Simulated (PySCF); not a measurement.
Gas-phase reaction: 2 SiF4 + FO + SiH3 + O2 → 3 SiF3OH

Energies from PySCF, thermal terms from the rigid-rotor harmonic-oscillator model, ideal gas at 1 bar. † marks an energy on the PBE0/def2-TZVP geometry and frequencies; other levels use their own. MP2 and CCSD(T) freeze the core. Open shells (unrestricted): FO (multiplicity 2), SiH3 (multiplicity 2), O2 (multiplicity 3); the rest are closed-shell singlets. Spin-orbit splitting is ignored; it lowers the true energy and changes the entropy of FO. SiF3OH: computed as isolated molecules; such fragments, hydroxides, amides, oligomers or adducts are transient or little studied in the gas. MP2 isn't extrapolated to the basis-set limit. CCSD(T) isn't extrapolated to the basis-set limit.

M06-2X/def2-TZVP† gives ΔH°(298 K) = -1729 kJ.

Problem. What do CCSD(T)/def2-SVP†, PBE/def2-SVP, MP2/def2-SVP† give?

Solution. CCSD(T)/def2-SVP†: -1550 kJ; PBE/def2-SVP: -1485 kJ; MP2/def2-SVP†: -1638 kJ. For scale, ΔH°(298 K) is -1729 kJ at this level, -1684 kJ at ωB97M-V/def2-TZVP†, and runs from -1909 to -1442 kJ over the 20 levels computed.
